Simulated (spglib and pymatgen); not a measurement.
Space group P2₁ (No. 4); a = 6.908 Å, b = 4.959 Å, c = 8.562 Å, α = 90.00°, β = 90.95°, γ = 90.00°

| atom | site | symmetry | x | y | z |
|---|---|---|---|---|---|
| V | 2a | 1 | 0.6389 | 0.3384 | 0.3389 |
| H | 2a | 1 | 0.0578 | 0.2616 | 0.9347 |
| H | 2a | 1 | 0.0846 | 0.0653 | 0.4813 |
| H | 2a | 1 | 0.0909 | 0.2231 | 0.6509 |
| H | 2a | 1 | 0.1785 | 0.4570 | 0.0685 |
| H | 2a | 1 | 0.1699 | 0.1208 | 0.0936 |
| H | 2a | 1 | 0.2476 | 0.3027 | 0.5113 |
| H | 2a | 1 | 0.3020 | 0.2469 | 0.9462 |
| P | 2a | 1 | 0.3659 | 0.7927 | 0.2765 |
| N | 2a | 1 | 0.1756 | 0.1471 | 0.5640 |
| N | 2a | 1 | 0.1762 | 0.2720 | 0.0103 |
| O | 2a | 1 | 0.1677 | 0.7565 | 0.1973 |
| O | 2a | 1 | 0.8186 | 0.2005 | 0.2462 |
| O | 2a | 1 | 0.6272 | 0.1714 | 0.5520 |
| O | 2a | 1 | 0.4174 | 0.0957 | 0.2781 |
| O | 2a | 1 | 0.5259 | 0.6226 | 0.1940 |

### Question
Generate every atomic position in the conventional cell.

### Answer
32 atoms, in fractional coordinates:

```json
[
 {"atom": "V", "x": "0.3611", "y": "0.8384", "z": "0.6611"},
 {"atom": "V", "x": "0.6389", "y": "0.3384", "z": "0.3389"},
 {"atom": "H", "x": "0.0578", "y": "0.2616", "z": "0.9347"},
 {"atom": "H", "x": "0.9422", "y": "0.7616", "z": "0.0653"},
 {"atom": "H", "x": "0.0846", "y": "0.0653", "z": "0.4813"},
 {"atom": "H", "x": "0.9154", "y": "0.5653", "z": "0.5187"},
 {"atom": "H", "x": "0.0909", "y": "0.2231", "z": "0.6509"},
 {"atom": "H", "x": "0.9091", "y": "0.7231", "z": "0.3491"},
 {"atom": "H", "x": "0.1785", "y": "0.4570", "z": "0.0685"},
 {"atom": "H", "x": "0.8215", "y": "0.9570", "z": "0.9315"},
 {"atom": "H", "x": "0.1699", "y": "0.1208", "z": "0.0936"},
 {"atom": "H", "x": "0.8301", "y": "0.6208", "z": "0.9064"},
 {"atom": "H", "x": "0.2476", "y": "0.3027", "z": "0.5113"},
 {"atom": "H", "x": "0.7524", "y": "0.8027", "z": "0.4887"},
 {"atom": "H", "x": "0.3020", "y": "0.2469", "z": "0.9462"},
 {"atom": "H", "x": "0.6980", "y": "0.7469", "z": "0.0538"},
 {"atom": "P", "x": "0.3659", "y": "0.7927", "z": "0.2765"},
 {"atom": "P", "x": "0.6341", "y": "0.2927", "z": "0.7235"},
 {"atom": "N", "x": "0.1756", "y": "0.1471", "z": "0.5640"},
 {"atom": "N", "x": "0.8244", "y": "0.6471", "z": "0.4360"},
 {"atom": "N", "x": "0.1762", "y": "0.2720", "z": "0.0103"},
 {"atom": "N", "x": "0.8238", "y": "0.7720", "z": "0.9897"},
 {"atom": "O", "x": "0.1677", "y": "0.7565", "z": "0.1973"},
 {"atom": "O", "x": "0.8323", "y": "0.2565", "z": "0.8027"},
 {"atom": "O", "x": "0.1814", "y": "0.7005", "z": "0.7538"},
 {"atom": "O", "x": "0.8186", "y": "0.2005", "z": "0.2462"},
 {"atom": "O", "x": "0.3728", "y": "0.6714", "z": "0.4480"},
 {"atom": "O", "x": "0.6272", "y": "0.1714", "z": "0.5520"},
 {"atom": "O", "x": "0.4174", "y": "0.0957", "z": "0.2781"},
 {"atom": "O", "x": "0.5826", "y": "0.5957", "z": "0.7219"},
 {"atom": "O", "x": "0.4741", "y": "0.1226", "z": "0.8060"},
 {"atom": "O", "x": "0.5259", "y": "0.6226", "z": "0.1940"}
]
```

Structure: Materials Project mp-758131, relaxed with DFT. Worked out with spglib and pymatgen to 0.01 Å.
